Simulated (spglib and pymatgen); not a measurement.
Total pair distribution g(r) of the ideal crystal, all pairs weighted alike, broadened by a Gaussian of σ = 0.08 Å:

(r (Å), g(r)): (2.1, 0.00); (2.2, 0.01); (2.3, 0.41); (2.4, 2.62); (2.5, 3.50); (2.6, 0.98); (2.7, 0.06); (2.8, 0.00); (2.9, 0.00); (3.0, 0.00); (3.1, 0.00); (3.2, 0.01); (3.3, 0.39); (3.4, 3.75); (3.5, 7.53); (3.6, 3.18); (3.7, 0.28); (3.8, 0.01); (3.9, 0.00); (4.0, 0.00); (4.1, 0.13); (4.2, 1.00); (4.3, 1.63); (4.4, 0.56); (4.5, 0.04); (4.6, 0.00); (4.7, 0.02); (4.8, 0.46); (4.9, 2.01); (5.0, 1.86); (5.1, 0.36); (5.2, 0.02); (5.3, 0.05); (5.4, 0.82); (5.5, 2.82); (5.6, 2.04); (5.7, 0.31); (5.8, 0.04); (5.9, 0.73); (6.0, 3.89)

To which candidate does the pair distribution belong?
(A) Gd2SnAu2, P4/mbm (No. 127), a = b = 7.9584 Å, c = 3.7942 Å, α = β = γ = 90.00°
(B) Gd3SnC, Pm-3m (No. 221), a = b = c = 4.9475 Å, α = β = γ = 90.00°
(C) La3SnC, Pm-3m (No. 221), a = b = c = 5.2203 Å, α = β = γ = 90.00°
(D) GdSnPd, Pnma (No. 62), a = 7.3131 Å, b = 4.6501 Å, c = 7.9546 Å, α = β = γ = 90.00°

B, Gd3SnC, Pm-3m (No. 221), a = b = c = 4.9475 Å, α = β = γ = 90.00°

Other candidates: La3SnC, DFT-relaxed, Materials Project mp-1206443; Gd2SnAu2, DFT-relaxed, Materials Project mp-1080661; GdSnPd, DFT-relaxed, Materials Project mp-1103503.

The structure is the DFT-relaxed one (GGA, GGA+U or r2SCAN) of Materials Project entry mp-1207074. Worked out with spglib and pymatgen to 0.01 Å.
